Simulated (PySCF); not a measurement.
Gas-phase reaction: 2 Al + 4 H + Cl₂ = 2 AlH₂Cl

Method: PySCF energies plus ideal-gas RRHO corrections (1 bar). † marks an energy on the PBE0/def2-TZVP geometry and frequencies; other levels use their own. MP2 and CCSD(T) freeze the core. Open shells (unrestricted): Al (multiplicity 2), H (multiplicity 2); the rest are closed-shell singlets. Spin-orbit splitting is ignored; it lowers the true energy and changes the entropy of Al. AlH₂Cl: computed as isolated molecules; such fragments, hydroxides, amides, oligomers or adducts are transient or little studied in the gas. MP2 isn't extrapolated to the basis-set limit. CCSD(T) isn't extrapolated to the basis-set limit.

```csv
level,"ΔH°(298 K), kJ"
BLYP/def2-TZVP†,(withheld)
CCSD(T)/def2-SVP†,-1728
M06-2X/def2-TZVP†,(withheld)
MP2/def2-SVP†,(withheld)
PBE/def2-SVP,-1714
PBE/def2-TZVP†,-1687
PBE0/def2-QZVP†,-1717
PBE0/def2-SVP†,-1743
PBE0/def2-TZVP,-1716
r2SCAN/def2-TZVP†,-1776
LDA/def2-TZVP†,(withheld)
```

What belongs in the gaps?


- BLYP/def2-TZVP†, ΔH°(298 K), kJ: -1702
- M06-2X/def2-TZVP†, ΔH°(298 K), kJ: -1755
- MP2/def2-SVP†, ΔH°(298 K), kJ: -1726
- LDA/def2-TZVP†, ΔH°(298 K), kJ: -1836
